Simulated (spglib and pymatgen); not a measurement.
This cell was written in a non-standard basis with a shifted origin.

```xyz
20
Lattice="5.4080 7.5540 0.0000 -5.4080 -7.5540 5.0889 5.4080 0.0000 0.0000" Properties=species:S:1:pos:R:3 pbc="T T T"
Cr     4.5224    -0.0174     0.8073
Cr     4.5224     3.7595     0.8073
Cr     1.8184    -0.0174     3.3517
Cr     1.8184    -3.7944     3.3517
O      1.4733    -1.9059     2.6306
O     -1.9196    -3.2407     4.2957
O      5.5564     0.5363     2.4078
O      2.8524     0.5363     1.7513
O      0.7844    -0.5712     4.9522
O     -3.2446    -5.6829     4.0728
O      4.8674     1.8710     0.0862
O      2.8524     3.2058     1.7513
O      5.5564     3.2058     2.4078
O      0.7844    -3.2407     4.9522
O     -1.2306    -1.9059     1.5284
O      3.4884    -0.5712     4.2957
Sc    -0.5119    -1.9059     3.4846
Sc     4.1487     1.8710     3.2189
Sc     1.4447     1.8710     0.9401
Sc     7.6000     5.6480     0.6745
```

Q: Determine the space group and list the independent atoms.

A: Orthorhombic, point group mmm, Pearson symbol oP20; the primitive cell holds 20 atoms. Sites, in one of the equivalent choices of origin:

Space group Pnma (No. 62); a = 5.408 Å, b = 7.554 Å, c = 5.089 Å, α = 90.00°, β = 90.00°, γ = 90.00°

```tsv
atom	site	symmetry	x	y	z
Sc	4c	.m.	0.4309	0.2500	0.4739
Cr	4b	-1	0.0000	0.0000	0.5000
O	4c	.m.	0.0638	0.2500	0.6417
O	8d	1	0.1912	0.0733	0.1855
```

Coordinates from mp-18961 of the Materials Project (computed, not measured). Analysis: spglib and pymatgen, 0.01 Å.
